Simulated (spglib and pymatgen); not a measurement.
Space group P4/nmm, origin choice 1 (No. 129); a = 4.2154 Å, b = 4.2154 Å, c = 9.4118 Å, α = 90.00°, β = 90.00°, γ = 90.00°

| atom | site | symmetry | x | y | z |
|---|---|---|---|---|---|
| Pr | 2c | 4mm | 0.0000 | 0.5000 | 0.2480 |
| Ni | 2a | -4m2 | 0.0000 | 0.0000 | 0.0000 |
| Ni | 2c | 4mm | 0.5000 | 0.0000 | 0.3837 |
| As | 2b | -4m2 | 0.5000 | 0.5000 | 0.5000 |
| As | 2c | 4mm | 0.5000 | 0.0000 | 0.1283 |

**Question.** Which reflections appear in the electron diffraction pattern down [111]?

**Answer.** one of each Friedel pair, out to 0.86 1/Å (kinematic intensities, thin crystal, no double diffraction; above 0.5 % of the strongest):

```csv
hkl,g (1/Å),d (Å),I (%)
1 0 -1,0.260,3.847,3.1
0 1 -1,0.260,3.847,3.1
1 -1 0,0.335,2.981,30
1 1 -2,0.397,2.518,100
2 -1 -1,0.541,1.848,0.7
1 -2 1,0.541,1.848,0.7
2 1 -3,0.619,1.616,34
1 2 -3,0.619,1.616,34
2 -2 0,0.671,1.490,90
3 -1 -2,0.780,1.283,27
1 -3 2,0.780,1.283,27
3 0 -3,0.780,1.282,21
0 3 -3,0.780,1.282,21
2 2 -4,0.794,1.259,6.1
3 1 -4,0.862,1.160,7.5
1 3 -4,0.862,1.160,7.5
```

Structure: Materials Project mp-1087218, relaxed with DFT. (spglib and pymatgen; tolerance 0.01 Å.)
